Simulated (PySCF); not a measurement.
Gas-phase reaction: 2 GaH3 + 3 H2 + N2 ⇌ 2 GaH3.NH3

Computed with PySCF (xtb for GFN2) and rigid-rotor harmonic-oscillator thermochemistry at 1 bar. † marks an energy on the PBE0/def2-TZVP geometry and frequencies; other levels use their own. MP2 and CCSD(T) freeze the core. 6-31G* has spherical d functions here. All species are closed-shell singlets. Ga: all electrons, no relativistic terms. Adducts (GaH3.NH3) have no counterpoise correction, and HF, PBE, BLYP, B3LYP and PBE0 lack dispersion. GaH3, GaH3.NH3: computed as isolated molecules; such fragments, hydroxides, amides, oligomers or adducts are transient or little studied in the gas. MP2 isn't extrapolated to the basis-set limit. CCSD(T) isn't extrapolated to the basis-set limit.

```csv
level,"ΔH°(298 K), kJ"
CCSD(T)/def2-TZVPP†,?
GFN2-xTB,-524
HF/6-31G*,-201
HF/def2-TZVP†,?
M06-2X/def2-TZVP†,-272
MP2/def2-SVP†,?
MP2/def2-TZVPP†,-269
PBE/def2-SVP,-315
PBE0/def2-SVP†,-345
PBE0/def2-TZVP,-304
ωB97M-V/def2-TZVP†,?
```

Task: Fill in the missing entries.

Result: 
- CCSD(T)/def2-TZVPP†, ΔH°(298 K), kJ: -267
- HF/def2-TZVP†, ΔH°(298 K), kJ: -202
- MP2/def2-SVP†, ΔH°(298 K), kJ: -262
- ωB97M-V/def2-TZVP†, ΔH°(298 K), kJ: -272
